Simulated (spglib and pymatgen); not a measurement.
# Ta(MnB2)2: a form to analyse

Ta(MnB₂)₂: orthorhombic, a = 3.0238 Å, b = 3.1650 Å, c = 12.9369 Å, α = 90.00°, β = 90.00°, γ = 90.00°.

Problem. Compute d for (-1 3 -2) and (3 -1 0) and their interplanar angle.

Solution. d(-1 3 -2) = 0.985 Å, d(3 -1 0) = 0.960 Å, angle between normals 126.4°; both lie in the zone [-1 -3 -4].

Problem. Give the spacings of the planes (3 -1 -2) and (210) and the angle between them.

Solution. d(3 -1 -2) = 0.950 Å, d(210) = 1.364 Å, angle between normals 43.9°; both lie in the zone [2 -4 5].

Problem. Give the spacings of the planes (-2 3 2) and (203) and the angle between them.

Solution. d(-2 3 2) = 0.858 Å, d(203) = 1.427 Å, angle between normals 119.4°; both lie in the zone [9 10 -6].

Coordinates from mp-1077930 of the Materials Project (computed, not measured). (spglib and pymatgen; tolerance 0.01 Å.)
